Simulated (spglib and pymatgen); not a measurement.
Film: ZrZn3, P6₃/mmc (No. 194), a = b = 5.8474 Å, c = 4.3307 Å, α = β = 90.00°, γ = 120.00°.

Substrate: ZnO, P6₃mc (No. 186), a = b = 3.2373 Å, c = 5.2221 Å, α = β = 90.00°, γ = 120.00°; face (001).

Task: Find a small coincidence cell for low-index faces of ZrZn3 on ZnO (001), and its misfit.

Result: Several could match; the one computed here: lattice matching after Zur and McGill, cells up to 250 Å², about 3 % in length and 1 % in angle, strain as put on the film; geometry alone, chemistry at the interface ignored.

```csv
film face,film meshes,substrate meshes,area (Å²),side 1 (Å),side 2 (Å),angle (°),strain 1 (%),strain 2 (%)
(001),4,13,118.0,11.67,11.67,60.0,-0.2,-0.2
(100),none,–,–,–,–,–,–,–
(110),none,–,–,–,–,–,–,–
(101),none,–,–,–,–,–,–,–
```

ZnO: Coordinates from mp-2133 of the Materials Project (computed, not measured).

Structure: Materials Project mp-864889, relaxed with DFT. By spglib and pymatgen, symprec 0.01 Å.
